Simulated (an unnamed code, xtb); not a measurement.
Reaction (SMILES): C[Si](C)(C)C[SiH3] + C (CH4) + 3 [SiH4] (SiH4) → 5 C[SiH3] [methylsilane]
Structures are relaxed separately at B3LYP-D3(BJ)/def2-TZVP in the unnamed code, one conformer each, not searched for the lowest.

Wanted: bond separation energy (electronic energy difference), in eV. Valence correlation only, unless marked. Spin-orbit coupling is left out. Non-relativistic. CBS(X,Y): correlation extrapolated as X^-3; Hartree-Fock from the larger set. The bracket is a focal-point correction in the basis named.

| level | program | bond separation energy (eV) |
|---|---|---|
| GFN1-xTB | xtb | -0.10 |
| HF/STO-3G | unnamed code | 0.04 |
| RI-HF/cc-pV(Q+d)Z | unnamed code | -0.01 |
| BLYP/def2-TZVPD | unnamed code | 0.00 |
| revPBE-D3(BJ)/def2-TZVPD | unnamed code + dftd3 | 0.25 |
| revPBE-D4/def2-TZVPD | unnamed code + dftd4 | 0.27 |
| r2SCAN-D3(BJ)/def2-TZVPD | unnamed code + dftd3 | 0.22 |

Predict the RI-MP2/CBS(cc-pV(T+d)Z,cc-pV(Q+d)Z)+[CCSD(T)-MP2]/cc-pV(T+d)Z result (unnamed code).

0.24 eV, so r2SCAN-D3(BJ)/def2-TZVPD differs from it by -0.02 eV.
